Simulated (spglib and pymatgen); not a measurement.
Space group Pnma (No. 62); a = 13.7935 Å, b = 4.4832 Å, c = 16.2701 Å, α = 90.00°, β = 90.00°, γ = 90.00°

| atom | site | symmetry | x | y | z |
|---|---|---|---|---|---|
| Ba | 4c | .m. | 0.2389 | 0.2500 | 0.6693 |
| Dy | 4c | .m. | 0.0808 | 0.2500 | 0.4031 |
| Dy | 4c | .m. | 0.0593 | 0.2500 | 0.8903 |
| Te | 4c | .m. | 0.0274 | 0.7500 | 0.2841 |
| Te | 4c | .m. | 0.3735 | 0.2500 | 0.0282 |
| Te | 4c | .m. | 0.2955 | 0.2500 | 0.3400 |
| Te | 4c | .m. | 0.0895 | 0.2500 | 0.0760 |

The cell is strained by -3 % along [100]; perpendicular directions and fractional coordinates are kept.

Q: Give the symmetry of the changed crystal and its independent sites.

A: Orthorhombic, point group mmm (order 8, from 8), Pearson symbol oP28. Sites in one of the equivalent settings:

Space group Pnma (No. 62); a = 13.3797 Å, b = 4.4832 Å, c = 16.2701 Å, α = 90.00°, β = 90.00°, γ = 90.00°

```json
[
 {"atom": "Ba", "site": "4c", "symmetry": ".m.", "x": "0.2389", "y": "0.2500", "z": "0.6693"},
 {"atom": "Dy", "site": "4c", "symmetry": ".m.", "x": "0.0808", "y": "0.2500", "z": "0.4031"},
 {"atom": "Dy", "site": "4c", "symmetry": ".m.", "x": "0.0593", "y": "0.2500", "z": "0.8903"},
 {"atom": "Te", "site": "4c", "symmetry": ".m.", "x": "0.0274", "y": "0.7500", "z": "0.2841"},
 {"atom": "Te", "site": "4c", "symmetry": ".m.", "x": "0.3735", "y": "0.2500", "z": "0.0282"},
 {"atom": "Te", "site": "4c", "symmetry": ".m.", "x": "0.2955", "y": "0.2500", "z": "0.3400"},
 {"atom": "Te", "site": "4c", "symmetry": ".m.", "x": "0.0895", "y": "0.2500", "z": "0.0760"}
]
```

Structure: Materials Project mp-17927, relaxed with DFT. Analysis: spglib and pymatgen, 0.01 Å.
